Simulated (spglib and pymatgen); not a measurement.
Space group Pnma (No. 62); a = 7.971 Å, b = 10.292 Å, c = 6.948 Å, α = 90.00°, β = 90.00°, γ = 90.00°

| atom | site | symmetry | x | y | z |
|---|---|---|---|---|---|
| Ca | 8d | 1 | 0.1794 | 0.0597 | 0.1617 |
| Ca | 4c | .m. | 0.0296 | 0.2500 | 0.6361 |
| Hg | 4c | .m. | 0.3815 | 0.2500 | 0.4439 |

Problem. Generate every atomic position in the conventional cell.

Solution. 16 atoms, in fractional coordinates:

```csv
atom,x,y,z
Ca,0.1794,0.0597,0.1617
Ca,0.1794,0.4403,0.1617
Ca,0.3206,0.5597,0.6617
Ca,0.3206,0.9403,0.6617
Ca,0.6794,0.0597,0.3383
Ca,0.6794,0.4403,0.3383
Ca,0.8206,0.5597,0.8383
Ca,0.8206,0.9403,0.8383
Ca,0.0296,0.2500,0.6361
Ca,0.4704,0.7500,0.1361
Ca,0.5296,0.2500,0.8639
Ca,0.9704,0.7500,0.3639
Hg,0.1185,0.7500,0.9439
Hg,0.3815,0.2500,0.4439
Hg,0.6185,0.7500,0.5561
Hg,0.8815,0.2500,0.0561
```

Structure: Materials Project mp-1105761, relaxed with DFT. Analysis: spglib and pymatgen, 0.01 Å.
